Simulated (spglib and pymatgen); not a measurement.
# DyTlSe2 in R-3m

Space group R-3m, hexagonal axes (No. 166); a = 4.1644 Å, b = 4.1644 Å, c = 23.1903 Å, α = 90.00°, β = 90.00°, γ = 120.00°

```
atom  site  symmetry       x       y       z
----  ----  --------  ------  ------  ------
Dy      3a       -3m  0.0000  0.0000  0.0000
Tl      3b       -3m  0.0000  0.0000  0.5000
Se      6c        3m  0.0000  0.0000  0.2654
```

Question: Expand the sites to the full conventional cell.

Answer: 12 atoms, in fractional coordinates:

```json
[
 {"atom": "Dy", "x": "0.0000", "y": "0.0000", "z": "0.0000"},
 {"atom": "Dy", "x": "0.3333", "y": "0.6667", "z": "0.6667"},
 {"atom": "Dy", "x": "0.6667", "y": "0.3333", "z": "0.3333"},
 {"atom": "Tl", "x": "0.0000", "y": "0.0000", "z": "0.5000"},
 {"atom": "Tl", "x": "0.3333", "y": "0.6667", "z": "0.1667"},
 {"atom": "Tl", "x": "0.6667", "y": "0.3333", "z": "0.8333"},
 {"atom": "Se", "x": "0.0000", "y": "0.0000", "z": "0.2654"},
 {"atom": "Se", "x": "0.0000", "y": "0.0000", "z": "0.7346"},
 {"atom": "Se", "x": "0.3333", "y": "0.6667", "z": "0.4013"},
 {"atom": "Se", "x": "0.3333", "y": "0.6667", "z": "0.9321"},
 {"atom": "Se", "x": "0.6667", "y": "0.3333", "z": "0.0679"},
 {"atom": "Se", "x": "0.6667", "y": "0.3333", "z": "0.5987"}
]
```

Coordinates from mp-568062 of the Materials Project (computed, not measured). (spglib and pymatgen; tolerance 0.01 Å.)
